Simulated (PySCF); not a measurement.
Gas-phase reaction: GeO2 + 2 HO2 = GeH2 + 3 O2

Method: PySCF energies plus ideal-gas RRHO corrections (1 bar). † marks an energy on the PBE0/def2-TZVP geometry and frequencies; other levels use their own. CCSD(T) freezes the core. 6-31G* has spherical d functions here. Open shells (unrestricted): HO2 (multiplicity 2), O2 (multiplicity 3); the rest are closed-shell singlets. Ge: all electrons, no relativistic terms. GeO2, GeH2: computed as isolated molecules; such fragments, hydroxides, amides, oligomers or adducts are transient or little studied in the gas. CCSD(T) isn't extrapolated to the basis-set limit. Warning, large T1 diagnostic: GeO2 (CCSD(T)/def2-SVP†).

```json
[
 {"level": "CCSD(T)/def2-SVP†", "ΔH°(298 K), kJ": "(withheld)"},
 {"level": "HF/6-31G*", "ΔH°(298 K), kJ": "(withheld)"},
 {"level": "M06-2X/def2-TZVP†", "ΔH°(298 K), kJ": "270"},
 {"level": "PBE/def2-SVP", "ΔH°(298 K), kJ": "(withheld)"},
 {"level": "PBE/def2-TZVP†", "ΔH°(298 K), kJ": "273"},
 {"level": "PBE0/def2-TZVP", "ΔH°(298 K), kJ": "238"},
 {"level": "LDA/def2-TZVP†", "ΔH°(298 K), kJ": "341"},
 {"level": "ωB97X-V/def2-TZVP†", "ΔH°(298 K), kJ": "(withheld)"}
]
```

### Question
Complete the blanks.

### Answer

- CCSD(T)/def2-SVP†, ΔH°(298 K), kJ: 200
- HF/6-31G*, ΔH°(298 K), kJ: 15
- PBE/def2-SVP, ΔH°(298 K), kJ: 213
- ωB97X-V/def2-TZVP†, ΔH°(298 K), kJ: 236
